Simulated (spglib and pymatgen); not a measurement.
Simulated powder pattern, Co Kα, λ = 1.79026 Å (kinematic, ideal powder, no thermal factors, no anomalous dispersion; the 14 strongest lines at most, above 1 %, up to 2θ = 90°):

```csv
2θ (°),I/Imax (%)
12.61,6.1
25.38,100
38.48,2.3
49.49,2.6
51.32,9.0
52.12,7.2
56.42,3.0
64.41,3.4
82.45,1.1
87.37,1.1
```

Problem. Pick the candidate that matches the pattern.
A) C, P6/mmm (No. 191), a = b = 2.4680 Å, c = 19.9983 Å, α = β = 90.00°, γ = 120.00°
B) C, Cmme (No. 67), a = 2.4667 Å, b = 4.2771 Å, c = 8.1499 Å, α = β = γ = 90.00°
C) C, P6/mmm (No. 191), a = b = 2.4560 Å, c = 3.6597 Å, α = β = 90.00°, γ = 120.00°
D) C, C2/m (No. 12), a = 4.2635 Å, b = 2.4741 Å, c = 3.7381 Å, α = γ = 90.00°, β = 93.99°

Solution. B, C, Cmme (No. 67), a = 2.4667 Å, b = 4.2771 Å, c = 8.1499 Å, α = β = γ = 90.00°

Other candidates: C, DFT-relaxed, Materials Project mp-1040425; C, DFT-relaxed, Materials Project mp-568806; C, DFT-relaxed, Materials Project mp-632329.

Coordinates from mp-568363 of the Materials Project (computed, not measured). By spglib and pymatgen, symprec 0.01 Å.
